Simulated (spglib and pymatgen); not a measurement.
**Sm$_{2}$Ge$_{5}$Pt$_{3}$ in Ibam**

```cif
data_Ge20Pt12Sm8
_chemical_formula_sum 'Sm8 Ge20 Pt12'
_space_group_name_H-M_alt 'Ibam'
_space_group_IT_number 72
_space_group_name_Hall '-I 2 2c'
_cell_length_a 10.27153
_cell_length_b 11.88519
_cell_length_c 6.32186
_cell_angle_alpha 90.000
_cell_angle_beta 90.000
_cell_angle_gamma 90.000
loop_
_atom_site_label
_atom_site_type_symbol
_atom_site_symmetry_multiplicity
_atom_site_Wyckoff_symbol
_atom_site_fract_x
_atom_site_fract_y
_atom_site_fract_z
_atom_site_occupancy
Sm1 Sm 8 j 0.22950 0.36918 0.00000 1
Ge1 Ge 4 b 0.00000 0.50000 0.25000 1
Ge2 Ge 8 g 0.00000 0.22794 0.25000 1
Ge3 Ge 8 j 0.15489 0.10489 0.00000 1
Pt1 Pt 4 a 0.00000 0.00000 0.25000 1
Pt2 Pt 8 j 0.38879 0.13869 0.00000 1
```

**Question.** Decompose the zone-centre vibrations into irreducible representations and say which are IR or Raman active.

**Answer.** Point group mmm, 20 atoms in the primitive cell, 60 modes. Γ = 7Ag + 10B1g + 6B2g + 7B3g + 4Au + 7B1u + 9B2u + 10B3u. Acoustic: B1u + B2u + B3u. IR active: 6B1u + 8B2u + 9B3u. Raman active: 7Ag + 10B1g + 6B2g + 7B3g. Silent: 4Au. (Labels as in phonopy's character tables, standard setting.)

Coordinates from mp-1188952 of the Materials Project (computed, not measured). (spglib and pymatgen; tolerance 0.01 Å.)
